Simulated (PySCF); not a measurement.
H$_{5}$Ge$_{2}$, charge +1, singlet, geometry from GFN2-xTB (a state made from the parent by changing its charge); DF-SVWN5/6-311G** in PySCF.

The PySCF input:
```python
from pyscf import gto, scf, dft

mol = gto.M(
    atom='''
Ge    1.24463285   -0.12980728   -0.00201690
Ge   -1.23444793    0.12942638    0.00169825
H     2.34256158    0.96359079   -0.01080848
H     2.08440737   -1.43210262    0.00521432
H    -1.63031746   -0.33029321    1.37649216
H    -1.43987624    1.59605972   -0.25714182
H    -1.68269295   -0.78506612   -1.10355934
''',
    basis='6-311g**',
    charge=1,
    verbose=4,
)

mf = dft.RKS(mol)
mf.xc = 'lda,vwn'
mf = mf.density_fit(auxbasis='def2-universal-jkfit')
mf.kernel()
```

Output, abridged:

```
PySCF version 2.14.0

[INPUT] verbose = 4
[INPUT] num. atoms = 7
[INPUT] num. electrons = 68
[INPUT] charge = 1
[INPUT] spin (= nelec alpha-beta = 2S) = 0
[INPUT] symmetry False subgroup None
[INPUT] Mole.unit = angstrom
[INPUT] Symbol           X                Y                Z      unit          X                Y                Z       unit  Magmom
[INPUT]  1 Ge     1.244632850000  -0.129807280000  -0.002016900000 AA    2.352015212137  -0.245300208175  -0.003811388621 Bohr   0.0
[INPUT]  2 Ge    -1.234447930000   0.129426380000   0.001698250000 AA   -2.332768502736   0.244580411494   0.003209227391 Bohr   0.0
[INPUT]  3 H      2.342561580000   0.963590790000  -0.010808480000 AA    4.426799816128   1.820922689253  -0.020425067023 Bohr   0.0
[INPUT]  4 H      2.084407370000  -1.432102620000   0.005214320000 AA    3.938959061325  -2.706281734072   0.009853636726 Bohr   0.0
[INPUT]  5 H     -1.630317460000  -0.330293210000   1.376492160000 AA   -3.080853495497  -0.624163707703   2.601193195011 Bohr   0.0
[INPUT]  6 H     -1.439876240000   1.596059720000  -0.257141820000 AA   -2.720971746869   3.016115749250  -0.485927614972 Bohr   0.0
[INPUT]  7 H     -1.682692950000  -0.785066120000  -1.103559340000 AA   -3.179828827236  -1.483559956475  -2.085424914806 Bohr   0.0

nuclear repulsion = 299.762909779324
number of shells = 56
number of NR pGTOs = 208
number of NR cGTOs = 118
basis = 6-311g**
ecp = {}

******** <class 'pyscf.df.df_jk.DFRKS'> ********
method = DFRKS
initial guess = minao
damping factor = 0
level_shift factor = 0
DIIS = <class 'pyscf.scf.diis.CDIIS'>
diis_start_cycle = 1
diis_space = 8
diis_damp = 0
SCF conv_tol = 1e-09
SCF conv_tol_grad = None
SCF max_cycles = 50
direct_scf = False
XC library pyscf.dft.libxc version 7.1.2
    S. Lehtola, C. Steigemann, M. J. T. Oliveira, and M. A. L. Marques,  SoftwareX 7, 1–5 (2018)
XC functionals = lda,vwn
    P. A. M. Dirac,  Math. Proc. Cambridge Philos. Soc. 26, 376 (1930)
    F. Bloch,  Z. Phys. 57, 545 (1929)
    S. H. Vosko, L. Wilk, and M. Nusair,  Can. J. Phys. 58, 1200 (1980)
radial grids:
    Treutler-Ahlrichs [JCP 102, 346 (1995); DOI:10.1063/1.469408] (M4) radial grids

becke partition: Becke, JCP 88, 2547 (1988); DOI:10.1063/1.454033
pruning grids: <function nwchem_prune>
grids dens level: 3
symmetrized grids: False
atomic radii adjust function: <function treutler_atomic_radii_adjust>
small_rho_cutoff = 0
Set gradient conv threshold to 3.16228e-05
Initial guess from minao.
tot grids = 90320
init E= -4146.32435296933
  HOMO = -0.29220099935435  LUMO = -0.152837059802292  gap/eV = 3.79229
cycle= 1 E= -4150.07194181518  delta_E= -3.75  |g|= 2.86  |ddm|= 1.99
  HOMO = -0.52510554370459  LUMO = -0.453290878217179  gap/eV = 1.95418
cycle= 2 E= -4149.83945516997  delta_E= 0.232  |g|= 2.54  |ddm|=  1.6
  HOMO = -0.470560795346859  LUMO = -0.347208370872461  gap/eV = 3.35659
cycle= 3 E= -4150.22273021858  delta_E= -0.383  |g|= 0.828  |ddm|= 1.34
  HOMO = -0.498610817919032  LUMO = -0.381047704967331  gap/eV = 3.19906
cycle= 4 E= -4150.27459892869  delta_E= -0.0519  |g|= 0.0807  |ddm|= 0.382
  HOMO = -0.494369471407126  LUMO = -0.376012896616701  gap/eV = 3.22065
cycle= 5 E= -4150.27532307935  delta_E= -0.000724  |g|= 0.0312  |ddm|= 0.0591
  HOMO = -0.494484107154154  LUMO = -0.37710330077118  gap/eV = 3.19409
cycle= 6 E= -4150.27539556508  delta_E= -7.25e-05  |g|= 0.0067  |ddm|= 0.0182
  HOMO = -0.495043619833678  LUMO = -0.377314314420129  gap/eV = 3.20358
cycle= 7 E= -4150.2754093483  delta_E= -1.38e-05  |g|= 0.000641  |ddm|= 0.00746
  HOMO = -0.495039166472441  LUMO = -0.377312742085974  gap/eV = 3.20350
cycle= 8 E= -4150.27540946821  delta_E= -1.2e-07  |g|= 0.000175  |ddm|= 0.000737
  HOMO = -0.495035487988911  LUMO = -0.377312633119953  gap/eV = 3.20340
cycle= 9 E= -4150.2754094791  delta_E= -1.09e-08  |g|= 3.45e-05  |ddm|= 0.000217
  HOMO = -0.495036123057849  LUMO = -0.377315329384653  gap/eV = 3.20335
cycle= 10 E= -4150.27540947967  delta_E= -5.67e-10  |g|= 5.57e-06  |ddm|= 5.01e-05
  HOMO = -0.495035223492976  LUMO = -0.377314006114568  gap/eV = 3.20336
Extra cycle  E= -4150.27540947966  delta_E= 3.64e-12  |g|= 8.4e-06  |ddm|= 1.43e-05
converged SCF energy = -4150.27540947966
```
